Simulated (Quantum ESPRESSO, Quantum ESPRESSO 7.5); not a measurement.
# BP/SiC(110) interfaces, stepped through the in-plane cubic lattice constant

Aim: how the results for BP/SiC(110) interfaces change with the in-plane cubic lattice constant.

Main program and level: Quantum ESPRESSO 7.5; plane-wave DFT, PBE, GBRV ultrasoft pseudopotentials.

## 1. Set-up

It takes space group Imm2 (No. 44, orthorhombic). The conventional cell has a = 3.069 Å, b = 3.313 Å, c = 4.340 Å, α = 90.00°, β = 90.00°, γ = 90.00°. Nearest to B lie 4 P at 1.88 to 1.98 Å. P has 4 B at 1.88 to 1.98 Å nearest. Farther neighbours are not listed.

Set-up: Each bulk cell keeps the common in-plane lattice and relaxes along the normal and in its atoms; the superlattice is stacked from these relaxed cells and held, so that both halves are the crystals whose edges are computed. Edges are hung on the mean electrostatic potential over one period in the middle of each half. Fermi-Dirac smearing of 0.002 Ry; edges are taken by band count, which loses its meaning where this level closes a crystal's gap.

Members 4.411, 4.447, 4.483 and 4.519 took the same steps and show in the table alone.

## 2. Relaxing cell and ions, 4.34 Å

What the set-up leaves free in this member is relaxed.

Input file m0.first.relax.in:

```
&control
  prefix = 'm0.first.relax'
  outdir = './out'
  pseudo_dir = './pseudo'
  nstep = 70
  forc_conv_thr = 0.0004
  calculation = 'vc-relax'
/
&system
  ibrav = 0
  nat = 4
  ntyp = 2
  ecutwfc = 48
  ecutrho = 240
  occupations = 'smearing'
  smearing = 'fd'
  degauss = 0.002
/
&electrons
  conv_thr = 1e-09
  mixing_beta = 0.4
  electron_maxstep = 120
/
&ions
/
&cell
  cell_dofree = 'z'
  press_conv_thr = 0.4
/
ATOMIC_SPECIES
  B   10.8100  b_pbe_v1.4.uspp.F.UPF
  P   30.9738  p_pbe_v1.5.uspp.F.UPF
CELL_PARAMETERS angstrom
  4.34000000000000 0.00000000000000 0.00000000000000
  0.00000000000000 3.06884343034962 0.00000000000000
  0.00000000000000 0.00000000000000 3.31250959871938
ATOMIC_POSITIONS crystal
  B   0.000000000000 0.000000000000 0.000000000000
  P   0.250000000000 0.500000000000 0.000000000000
  B   0.500000000000 0.500000000000 0.500000000000
  P   0.750000000000 0.000000000000 0.500000000000
K_POINTS automatic
  3 4 4 0 0 0
```

Launch:

```console
$ OMP_NUM_THREADS=1 mpirun -n 4 pw.x -nk 2 -in m0.first.relax.in > m0.first.relax.out
```

Log:

```text
Program PWSCF v.7.5 starts
[citation notice left out]

     Parallel version (MPI & OpenMP), running on       4 processor cores
     Number of MPI processes:                 4
     Threads/MPI process:                     1

     MPI processes distributed on     1 nodes
[...]
Current dimensions of program PWSCF are:
     Max number of different atomic species (ntypx) = 10
     Max number of k-points (npk) =  40000
     Max angular momentum in pseudopotentials (lmaxx) =  4
     Found identity + ( -0.5000 -0.5000 -0.5000) symmetry
     This is a supercell, fractional translations are disabled
     Message from routine setup:
     using ibrav=0 with symmetry is DISCOURAGED, use correct ibrav instead

     K-points division:     npool     =       2
     R & G space division:  proc/nbgrp/npool/nimage =       2
     Subspace diagonalization in iterative solution of the eigenvalue problem:
     a serial algorithm will be used

     Parallelization info
     --------------------
     sticks:   dense  smooth     PW     G-vecs:    dense   smooth      PW
     Min         454     364    113                 9363     6689    1156
     Max         455     365    114                 9364     6690    1157
     Sum         909     729    227                18727    13379    2313

     Using Slab Decomposition

     bravais-lattice index     =            0
     lattice parameter (alat)  =       8.2014  a.u.
     unit-cell volume          =     297.7270 (a.u.)^3
     number of atoms/cell      =            4
     number of atomic types    =            2
     number of electrons       =        16.00
     number of Kohn-Sham states=           12
     kinetic-energy cutoff     =      48.0000  Ry
     charge density cutoff     =     240.0000  Ry
     scf convergence threshold =      1.0E-09
     mixing beta               =       0.4000
     number of iterations used =            8  plain     mixing
     energy convergence thresh.=      1.0E-04
     force convergence thresh. =      4.0E-04
     press convergence thresh. =      4.0E-01
     Exchange-correlation=  SLA  PW   PBX  PBC
                           (   1   4   3   4   0   0   0)
     nstep                     =           70

     celldm(1)=   8.201411  celldm(2)=   0.000000  celldm(3)=   0.000000
     celldm(4)=   0.000000  celldm(5)=   0.000000  celldm(6)=   0.000000

     crystal axes: (cart. coord. in units of alat)
               a(1) = (   1.000000   0.000000   0.000000 )
               a(2) = (   0.000000   0.707107   0.000000 )
               a(3) = (   0.000000   0.000000   0.763251 )

     reciprocal axes: (cart. coord. in units 2 pi/alat)
               b(1) = (  1.000000  0.000000  0.000000 )
               b(2) = (  0.000000  1.414214  0.000000 )
               b(3) = (  0.000000  0.000000  1.310185 )

     PseudoPot. # 1 for B  read from file:
     ./pseudo/b_pbe_v1.4.uspp.F.UPF
     Pseudo is Ultrasoft + core correction, Zval =  3.0
     Generated by new atomic code, or converted to UPF format
     Using radial grid of  781 points,  4 beta functions with:
                l(1) =   0
                l(2) =   0
                l(3) =   1
                l(4) =   1
     Q(r) pseudized with  8 coefficients,  rinner =    1.100   1.100   1.100

     PseudoPot. # 2 for P  read from file:
     ./pseudo/p_pbe_v1.5.uspp.F.UPF
     Pseudo is Ultrasoft + core correction, Zval =  5.0
     Generated by new atomic code, or converted to UPF format
     Using radial grid of  903 points,  6 beta functions with:
                l(1) =   0
                l(2) =   0
                l(3) =   1
                l(4) =   1
                l(5) =   2
                l(6) =   2
     Q(r) pseudized with  8 coefficients,  rinner =    1.300   1.300   1.300
                                                       1.300   1.300

     atomic species   valence    mass     pseudopotential
     B                 3.00    10.81000     B ( 1.00)
     P                 5.00    30.97380     P ( 1.00)

      4 Sym. Ops. (no inversion) found

   Cartesian axes

     site n.     atom                  positions (alat units)
         1        B      tau(   1) = (   0.0000000   0.0000000   0.0000000  )
         2        P      tau(   2) = (   0.2500000   0.3535534   0.0000000  )
         3        B      tau(   3) = (   0.5000000   0.3535534   0.3816255  )
         4        P      tau(   4) = (   0.7500000   0.0000000   0.3816255  )

     number of k points=    18  Fermi-Dirac smearing, width (Ry)=  0.0020
                       cart. coord. in units 2pi/alat
        k(    1) = (   0.0000000   0.0000000   0.0000000), wk =   0.0416667
        k(    2) = (   0.0000000   0.0000000   0.3275462), wk =   0.0833333
        k(    3) = (   0.0000000   0.0000000  -0.6550924), wk =   0.0416667
        k(    4) = (   0.0000000   0.3535534   0.0000000), wk =   0.0833333
        k(    5) = (   0.0000000   0.3535534   0.3275462), wk =   0.1666667
        k(    6) = (   0.0000000   0.3535534  -0.6550924), wk =   0.0833333
        k(    7) = (   0.0000000  -0.7071068   0.0000000), wk =   0.0416667
        k(    8) = (   0.0000000  -0.7071068   0.3275462), wk =   0.0833333
        k(    9) = (   0.0000000  -0.7071068  -0.6550924), wk =   0.0416667
        k(   10) = (   0.3333333   0.0000000   0.0000000), wk =   0.0833333
[...]
k(   18) = (   0.3333333  -0.7071068  -0.6550924), wk =   0.0833333

     Dense  grid:    18727 G-vectors     FFT dimensions: (  45,  30,  32)

     Smooth grid:    13379 G-vectors     FFT dimensions: (  40,  25,  27)

     Estimated max dynamical RAM per process >      27.20 MB

     Estimated total dynamical RAM >     104.25 MB

     Initial potential from superposition of free atoms

     starting charge      15.9991, renormalised to      16.0000
     Starting wfcs are   16 randomized atomic wfcs

     total cpu time spent up to now is        0.4 secs

     per-process dynamical memory:    17.3 Mb

     Self-consistent Calculation

     iteration #  1     ecut=    48.00 Ry     beta= 0.40
     Davidson diagonalization with overlap
     ethr =  1.00E-02,  avg # of iterations =  3.4

     total cpu time spent up to now is        0.6 secs

     total energy              =     -43.89137425 Ry
     estimated scf accuracy    <       0.36258268 Ry

     iteration #  2     ecut=    48.00 Ry     beta= 0.40
[...]
total energy              =     -43.91002898 Ry
     estimated scf accuracy    <       0.04443182 Ry

     iteration #  3     ecut=    48.00 Ry     beta= 0.40
[...]
new trust radius        =       0.0016440707 bohr
     new conv_thr            =            1.0E-11 Ry

     new unit-cell volume =    293.96217 a.u.^3 (    43.56070 Ang^3 )
     density =      3.18561 g/cm^3

CELL_PARAMETERS (angstrom)
   4.340000000   0.000000000   0.000000000
   0.000000000   3.068843430   0.000000000
   0.000000000   0.000000000   3.270622163

ATOMIC_POSITIONS (crystal)
B               -0.0035571864        0.0000000000        0.0000000000
P                0.2535540137        0.5000000000        0.0000000000
B                0.4964488815        0.5000000000        0.5000000000
P                0.7535542912        0.0000000000        0.5000000000

[...]
NEW-OLD atomic charge density approx. for the potential
     New effective cutoffs (rho, wfc):  245.44   49.18

     total cpu time spent up to now is        3.7 secs

     per-process dynamical memory:    33.5 Mb

     Self-consistent Calculation

     iteration #  1     ecut=    48.00 Ry     beta= 0.40
     Davidson diagonalization with overlap
     ethr =  1.00E-06,  avg # of iterations =  2.0

     Threshold (ethr) on eigenvalues was too large:
     Diagonalizing with lowered threshold

     Davidson diagonalization with overlap
     ethr =  1.07E-09,  avg # of iterations =  2.7

     total cpu time spent up to now is        4.0 secs

     total energy              =     -43.91790113 Ry
     estimated scf accuracy    <       0.00000021 Ry

[...]
iteration #  6     ecut=    48.00 Ry     beta= 0.40
[...]
End of self-consistent calculation

[...]
the Fermi energy is    10.5271 ev

!    total energy              =     -43.91790115 Ry
     estimated scf accuracy    <          9.2E-12 Ry
     smearing contrib. (-TS)   =      -0.00002990 Ry
     internal energy E=F+TS    =     -43.91787125 Ry

     The total energy is F=E-TS. E is the sum of the following terms:
     one-electron contribution =      14.80818143 Ry
     hartree contribution      =       2.42193172 Ry
     xc contribution           =     -18.18427790 Ry
     ewald contribution        =     -42.96370649 Ry

     convergence has been achieved in   6 iterations

     Forces acting on atoms (cartesian axes, Ry/au):

     atom    1 type  1   force =     0.00024595    0.00000000    0.00000000
     atom    2 type  2   force =    -0.00025527    0.00000000    0.00000000
     atom    3 type  1   force =     0.00026359    0.00000000    0.00000000
     atom    4 type  2   force =    -0.00025428    0.00000000    0.00000000

     Total force =     0.000510     Total SCF correction =     0.000001

     Computing stress (Cartesian axis) and pressure

          total   stress  (Ry/bohr**3)                   (kbar)     P=      147.54
   0.00124286   0.00000000   0.00000000          182.83        0.00        0.00
   0.00000000   0.00177184   0.00000000            0.00      260.65        0.00
   0.00000000   0.00000000  -0.00000592            0.00        0.00       -0.87

     Energy error            =      2.0E-06 Ry
     Gradient error          =      2.6E-04 Ry/Bohr
     Cell gradient error     =      8.7E-01 kbar

     number of scf cycles    =   3
     number of bfgs steps    =   2

     enthalpy           old  =     -43.9178991507 Ry
     enthalpy           new  =     -43.9179011464 Ry

     CASE: enthalpy          _new < enthalpy          _old

     new trust radius        =       0.0009904415 bohr
     new conv_thr            =            1.0E-11 Ry

     new unit-cell volume =    293.87726 a.u.^3 (    43.54812 Ang^3 )
     density =      3.18653 g/cm^3

CELL_PARAMETERS (angstrom)
   4.340000000   0.000000000   0.000000000
   0.000000000   3.068843430   0.000000000
   0.000000000   0.000000000   3.269677486

ATOMIC_POSITIONS (crystal)
B               -0.0035076244        0.0000000000        0.0000000000
P                0.2535024233        0.5000000000        0.0000000000
B                0.4965023144        0.5000000000        0.5000000000
P                0.7535028867        0.0000000000        0.5000000000

[...]
NEW-OLD atomic charge density approx. for the potential
     New effective cutoffs (rho, wfc):  245.58   49.21

     total cpu time spent up to now is        4.9 secs

     per-process dynamical memory:    33.5 Mb

[...]
!    total energy              =     -43.91790162 Ry
[...]
Total force =     0.000042     Total SCF correction =     0.000000
[...]
Self-consistent Calculation

     iteration #  1     ecut=    48.00 Ry     beta= 0.40
     Davidson diagonalization with overlap
     c_bands:  1 eigenvalues not converged
     c_bands:  1 eigenvalues not converged
     ethr =  1.00E-06,  avg # of iterations = 16.7

     total cpu time spent up to now is        6.7 secs

     total energy              =     -43.89224509 Ry
     estimated scf accuracy    <       0.38112010 Ry

[...]
iteration # 12     ecut=    48.00 Ry     beta= 0.40
[...]
End of self-consistent calculation

          k = 0.0000 0.0000 0.0000 (  1627 PWs)   bands (ev):

    -5.8923  -0.4688   1.4871   5.0787   6.2020   9.8244  10.3646  10.4415
    10.6205  12.0824  13.2997  13.4821

          k = 0.0000 0.0000 0.3318 (  1648 PWs)   bands (ev):

    -5.1750  -0.8242   1.9339   3.4486   6.7890   6.9539   7.6872   9.8969
    12.6587  14.9414  15.0055  15.0286

          k = 0.0000 0.0000-0.6637 (  1658 PWs)   bands (ev):

    -3.1470  -3.1469   3.7001   3.7001   4.6760   4.6760   8.3211   8.3213
    14.3007  14.3008  17.1277  17.1278

          k = 0.0000 0.3536 0.0000 (  1651 PWs)   bands (ev):

    -5.0588  -0.3097   1.8612   3.6905   5.7858   7.2601   8.1439   9.3672
    11.3939  14.1225  14.5722  15.3733

          k = 0.0000 0.3536 0.3318 (  1638 PWs)   bands (ev):

    -4.3490  -0.3313   1.9452   4.1304   4.3819   6.3981   7.3407   7.4445
    12.1597  15.0478  15.1888  16.8500

          k = 0.0000 0.3536-0.6637 (  1652 PWs)   bands (ev):

    -2.3588  -2.3587   3.3918   3.3918   5.2476   5.2477   5.9271   5.9272
    13.3844  13.3844  14.7339  14.7341

[...]
the Fermi energy is    10.5318 ev

!    total energy              =     -43.91788878 Ry
     estimated scf accuracy    <          2.7E-12 Ry
     smearing contrib. (-TS)   =      -0.00002708 Ry
     internal energy E=F+TS    =     -43.91786170 Ry

     The total energy is F=E-TS. E is the sum of the following terms:
     one-electron contribution =      14.81322952 Ry
     hartree contribution      =       2.42167802 Ry
     xc contribution           =     -18.18522622 Ry
     ewald contribution        =     -42.96754301 Ry

     convergence has been achieved in  12 iterations

     Forces acting on atoms (cartesian axes, Ry/au):

     atom    1 type  1   force =     0.00002039    0.00000000    0.00000000
     atom    2 type  2   force =    -0.00002088    0.00000000    0.00000000
     atom    3 type  1   force =     0.00002094    0.00000000    0.00000000
     atom    4 type  2   force =    -0.00002045    0.00000000    0.00000000

     Total force =     0.000041     Total SCF correction =     0.000001

     Computing stress (Cartesian axis) and pressure

          total   stress  (Ry/bohr**3)                   (kbar)     P=      148.24
   0.00124657   0.00000000   0.00000000          183.38        0.00        0.00
   0.00000000   0.00177585   0.00000000            0.00      261.24        0.00
   0.00000000   0.00000000   0.00000065            0.00        0.00        0.10

[...]
=------------------------------------------------------------------------------=
   JOB DONE.
=------------------------------------------------------------------------------=
```

It took 9 s on 4 MPI ranks of Arm Neoverse V2, shared host; peak memory 0.26 GiB; 36 s of CPU time.

Step by step:

```tsv
step	energy less that of the first step (eV)	largest force (eV/Å)	volume (Å³)
1	0.0000	0.7561	44.12
2	-0.0361	0.0073	43.58
3	-0.0362	0.0068	43.56
4	-0.0362	0.0005	43.55
5	-0.0360	0.0005	43.55
```

```tsv
cell as run	before	after	change
a (Å)	4.340	4.340	+0.0 %
b (Å)	3.069	3.069	-0.0 %
c (Å)	3.313	3.270	-1.3 %
volume (Å³/atom)	11.03	10.89	-1.3 %
```

The atoms that moved most (Å, as changes of fractional coordinates times the final cell):

```tsv
atom	dx	dy	dz	length
B1	-0.015	0.000	0.000	0.015
P4	0.015	0.000	0.000	0.015
P2	0.015	0.000	0.000	0.015
B3	-0.015	0.000	0.000	0.015
```

The relaxed structure:

```cif
data_structure
_symmetry_space_group_name_H-M 'P 1'
_symmetry_Int_Tables_number 1
_cell_length_a 4.3400
_cell_length_b 3.0688
_cell_length_c 3.2697
_cell_angle_alpha 90.000
_cell_angle_beta 90.000
_cell_angle_gamma 90.000
_cell_volume 43.55
loop_
_atom_site_label
_atom_site_type_symbol
_atom_site_fract_x
_atom_site_fract_y
_atom_site_fract_z
_atom_site_occupancy
B1 B 0.99649 0.00000 0.00000 1
P2 P 0.25350 0.50000 0.00000 1
B3 B 0.49650 0.50000 0.50000 1
P4 P 0.75350 0.00000 0.50000 1
```

 The last row is no step: it is a fresh SCF in the final cell with a new plane-wave basis, +0 meV from the row before.

Numbers from this step:

```
free energy             : -597.5333 eV
energy at zero smearing : -597.5331 eV
Fermi energy            : 10.53 eV
```

(Part 1 of 9 ends here.)

[Logs are printed without paths, hosts, clocks, repeated set-up lines and the standing remarks that a program may print on its own settings, such as how far it seeks lower states.]

[Hosts, paths, dates, database ids (printed as entryN), source tags and the programs' standing remarks are cut or masked in the printed files.]

[Maps of the electrostatic potential energy from the unnamed code leave out the sawtooth potential of an applied field or a dipole correction, so their vacuum need not be flat; planar profiles and work functions include it.]
